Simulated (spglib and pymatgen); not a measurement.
DyBiRh: a form to analyse

```cif
data_Bi3Dy3Rh3
_chemical_formula_sum 'Dy3 Bi3 Rh3'
_space_group_name_H-M_alt 'P-62m'
_space_group_IT_number 189
_space_group_name_Hall 'P -6 -2'
_cell_length_a 7.61055
_cell_length_b 7.61055
_cell_length_c 3.97414
_cell_angle_alpha 90.000
_cell_angle_beta 90.000
_cell_angle_gamma 120.000
loop_
_atom_site_label
_atom_site_type_symbol
_atom_site_symmetry_multiplicity
_atom_site_Wyckoff_symbol
_atom_site_fract_x
_atom_site_fract_y
_atom_site_fract_z
_atom_site_occupancy
Dy1 Dy 3 f 0.00000 0.60039 0.00000 1
Bi1 Bi 3 g 0.73371 0.73371 0.50000 1
Rh1 Rh 2 d 0.33333 0.66667 0.50000 1
Rh2 Rh 1 a 0.00000 0.00000 0.00000 1
```

Compute the powder pattern for Cu Kα radiation (λ = 1.54184 Å).

Simulated powder pattern, Cu Kα, λ = 1.54184 Å (kinematic, ideal powder, no thermal factors, no anomalous dispersion; the 30 strongest lines at most, above 1 %, up to 2θ = 90°):

| 2θ (°) | d (Å) | I/Imax (%) | hkl |
|---|---|---|---|
| 13.43 | 6.591 | 2.5 | (1 0 -1 0) |
| 22.37 | 3.974 | 3.8 | (0001) |
| 23.38 | 3.805 | 5.0 | (1 1 -2 0) |
| 32.58 | 2.748 | 100 | (1 1 -2 1) |
| 35.38 | 2.537 | 56 | (2 0 -2 1) |
| 36.05 | 2.491 | 43 | (2 1 -3 0) |
| 41.08 | 2.197 | 35 | (3 0 -3 0) |
| 42.84 | 2.111 | 21 | (2 1 -3 1) |
| 45.66 | 1.987 | 21 | (0002) |
| 49.89 | 1.828 | 8.3 | (3 1 -4 0) |
| 53.39 | 1.716 | 6.0 | (2 2 -4 1) |
| 55.32 | 1.661 | 9.1 | (3 1 -4 1) |
| 55.79 | 1.648 | 4.1 | (4 0 -4 0) |
| 59.51 | 1.553 | 21 | (2 1 -3 2) |
| 60.86 | 1.522 | 6.4 | (4 0 -4 1) |
| 61.31 | 1.512 | 4.7 | (3 2 -5 0) |
| 63.08 | 1.474 | 19 | (3 0 -3 2) |
| 66.12 | 1.413 | 28 | (3 2 -5 1) |
| 69.50 | 1.352 | 3.1 | (4 1 -5 1) |
| 69.93 | 1.345 | 6.1 | (3 1 -4 2) |
| 74.86 | 1.268 | 5.7 | (4 0 -4 2)+(3 3 -6 0) |
| 76.07 | 1.251 | 6.4 | (5 0 -5 1) |
| 76.08 | 1.251 | 9.1 | (1 1 -2 3) |
| 76.48 | 1.246 | 5.7 | (4 2 -6 0) |
| 77.69 | 1.229 | 5.8 | (2 0 -2 3) |
| 79.68 | 1.203 | 4.6 | (3 2 -5 2) |
| 81.27 | 1.184 | 5.1 | (5 1 -6 0) |
| 82.47 | 1.170 | 3.2 | (2 1 -3 3) |
| 85.61 | 1.135 | 9.3 | (5 1 -6 1)+(3 0 -3 3) |
| 89.15 | 1.098 | 2.3 | (5 0 -5 2)+(6 0 -6 0) |

The structure is the DFT-relaxed one (GGA, GGA+U or r2SCAN) of Materials Project entry mp-30307. By spglib and pymatgen, symprec 0.01 Å.
